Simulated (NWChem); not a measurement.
Molecule: C₂H₆O₂Si; SMILES C[SiH2]OC=O

```xyz
11

C     -0.2997     2.3954     0.0000
Si     0.5181     0.7107     0.0000
O     -0.7983    -0.4021     0.0000
C     -0.5471    -1.7197     0.0000
O      0.5536    -2.2175     0.0000
H      0.4566     3.1896     0.0000
H     -0.9295     2.5296     0.8863
H     -0.9295     2.5296    -0.8863
H      1.3362     0.5005    -1.2186
H      1.3362     0.5005     1.2186
H     -1.4846    -2.2966     0.0000
```
Atoms are numbered in this order, from 1.

Computed with NWChem. Pople sets run with spherical d functions. All runs use the structure optimised with B3LYP/6-31G* (spherical d).

**Question.** Among these, which level gives the lowest value of “dipole (D)”?
A) PBE0/6-31G*
B) PBE0/6-31+G*
C) PBE0/6-311++G**
D) PBE0/STO-3G

**Answer.** D, PBE0/STO-3G. Values: PBE0/STO-3G 1.93; PBE0/6-31G* 2.45; PBE0/6-311++G** 2.50; PBE0/6-31+G* 2.56
